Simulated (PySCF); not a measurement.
Gas-phase reaction: TiCl4 + HCl + H2O2 = TiCl4.H2O + HOCl

Energies from PySCF (xtb for GFN2), thermal terms from the rigid-rotor harmonic-oscillator model, ideal gas at 1 bar. † marks an energy on the PBE0/def2-TZVP geometry and frequencies; other levels use their own. MP2 freezes the core. All species are closed-shell singlets. B3LYP is the form with VWN-RPA correlation. Adducts (TiCl4.H2O) have no counterpoise correction, and HF, PBE, BLYP, B3LYP and PBE0 lack dispersion. TiCl4.H2O: computed as isolated molecules; such fragments, hydroxides, amides, oligomers or adducts are transient or little studied in the gas. MP2 isn't extrapolated to the basis-set limit. Warning, point group unlike the PBE0 one: H2O2 (GFN2-xTB).

| level | ΔH°(298 K), kJ |
|---|---|
| B3LYP/def2-TZVP† | ___ |
| BLYP/def2-TZVP† | ___ |
| GFN2-xTB | -168 |
| MP2/def2-SVP† | -116 |
| MP2/def2-TZVPP† | ___ |
| PBE/def2-SVP | -109 |
| PBE/def2-TZVP† | ___ |
| PBE0/def2-QZVP† | -110 |
| PBE0/def2-TZVP | -109 |
| r2SCAN/def2-TZVP† | -115 |
| LDA/def2-TZVP† | -143 |

Q: Fill in the missing entries.

A: 
- B3LYP/def2-TZVP†, ΔH°(298 K), kJ: -99
- BLYP/def2-TZVP†, ΔH°(298 K), kJ: -90
- MP2/def2-TZVPP†, ΔH°(298 K), kJ: -121
- PBE/def2-TZVP†, ΔH°(298 K), kJ: -104
